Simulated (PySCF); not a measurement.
Gas-phase reaction: 3 SiCl₂F₂ = SiCl₄ + 2 SiF₂ + 2 ClF

Method: PySCF energies plus ideal-gas RRHO corrections (1 bar). † marks an energy on the PBE0/def2-TZVP geometry and frequencies. MP2 freezes the core. All species are closed-shell singlets. B3LYP is the form with VWN-RPA correlation. MP2 isn't extrapolated to the basis-set limit; its ΔH°(298 K) is 1380.5 kJ in def2-SVP and 1424.0 kJ in def2-TZVPP. The harmonic model lacks anharmonicity and excited electronic states, which grow with temperature; levels with a mode under 35 cm⁻¹ are left out.

ΔH° and ΔS° at 298 K: B3LYP/def2-TZVP† 1288 kJ, 312 J/K; BLYP/def2-TZVP† 1207 kJ, 312 J/K; M06-2X/def2-TZVP† 1371 kJ, 312 J/K; MP2/def2-SVP† 1381 kJ, 312 J/K; ωB97X-V/def2-TZVP† 1356 kJ, 312 J/K.

**Question.** With the heat capacities included, give log10 K (1 bar) at 500, 1000, 1200, 2000, 2500 K from B3LYP/def2-TZVP†, BLYP/def2-TZVP†, M06-2X/def2-TZVP†, MP2/def2-SVP†, ωB97X-V/def2-TZVP†.

**Answer.** 
```tsv
T (K)	B3LYP/def2-TZVP†	BLYP/def2-TZVP†	M06-2X/def2-TZVP†	MP2/def2-SVP†	ωB97X-V/def2-TZVP†
500	-118.4	-109.9	-127.0	-128.0	-125.4
1000	-51.3	-47.1	-55.6	-56.1	-54.8
1200	-40.2	-36.7	-43.8	-44.2	-43.1
2000	-18.2	-16.1	-20.4	-20.6	-20.0
2500	-11.7	-10.0	-13.4	-13.6	-13.1
```
